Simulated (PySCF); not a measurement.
Gas-phase reaction: SiHCl + H₂ + CCl₂ ⇌ CH₃SiCl₃

Computed with PySCF and rigid-rotor harmonic-oscillator thermochemistry at 1 bar. † marks an energy on the PBE0/def2-TZVP geometry and frequencies; other levels use their own. 6-31G* has spherical d functions here. All species are closed-shell singlets. SiHCl: computed as isolated molecules; such fragments, hydroxides, amides, oligomers or adducts are transient or little studied in the gas. The harmonic model lacks anharmonicity and excited electronic states, which grow with temperature; levels with a mode under 35 cm⁻¹ are left out. Internal rotation in CH₃SiCl₃ is treated as a harmonic vibration of one conformer, which makes the entropy rough.

ΔH° and ΔS° at 298 K: BLYP/def2-TZVP† -753 kJ, -297 J/K; HF/6-31G* -846 kJ, -300 J/K; M06-2X/def2-TZVP† -859 kJ, -297 J/K.

Task: With the heat capacities included, give log10 K (1 bar) at 500, 1000, 1600, 1800, 2500 K from BLYP/def2-TZVP†, HF/6-31G*, M06-2X/def2-TZVP†.

Result: 
```
T (K)  BLYP/def2-TZVP†  HF/6-31G*  M06-2X/def2-TZVP†
-----  ---------------  ---------  -----------------
500               63.1       72.7               74.2
1000              23.8       28.4               29.3
1600               9.2       11.9               12.6
1800               6.5        8.9                9.6
2500               0.6        2.2                2.8
```
